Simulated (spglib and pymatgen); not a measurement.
Simulated powder pattern, Co Kα, λ = 1.79026 Å (kinematic, ideal powder, no thermal factors, no anomalous dispersion; the 14 strongest lines at most, above 1 %, up to 2θ = 90°):

```csv
2θ (°),I/Imax (%)
33.32,79
33.78,78
37.18,71
37.32,69
41.82,100
42.19,47
42.39,34
42.58,46
42.87,31
42.94,94
58.61,31
58.71,30
69.97,40
71.06,39
```

Problem. To which candidate does the pattern belong?
(A) Sm2SbO2, I4/mmm (No. 139), a = b = 3.9259 Å, c = 13.5786 Å, α = β = γ = 90.00°
(B) Sm2SO2, P-3m1 (No. 164), a = b = 3.9031 Å, c = 6.7336 Å, α = β = 90.00°, γ = 120.00°
(C) Sm(CuO2)2, C2/c (No. 15), a = 8.0120 Å, b = 9.6407 Å, c = 5.6892 Å, α = γ = 90.00°, β = 133.92°
(D) Sm2BiO2, I4/mmm (No. 139), a = b = 3.9529 Å, c = 13.7742 Å, α = β = γ = 90.00°

Solution. C, Sm(CuO2)2, C2/c (No. 15), a = 8.0120 Å, b = 9.6407 Å, c = 5.6892 Å, α = γ = 90.00°, β = 133.92°

Other candidates: Sm2BiO2, DFT-relaxed, Materials Project mp-1068843; Sm2SbO2, DFT-relaxed, Materials Project mp-1219180; Sm2SO2, DFT-relaxed, Materials Project mp-5598.

Coordinates from mp-9417 of the Materials Project (computed, not measured). Analysis: spglib and pymatgen, 0.01 Å.
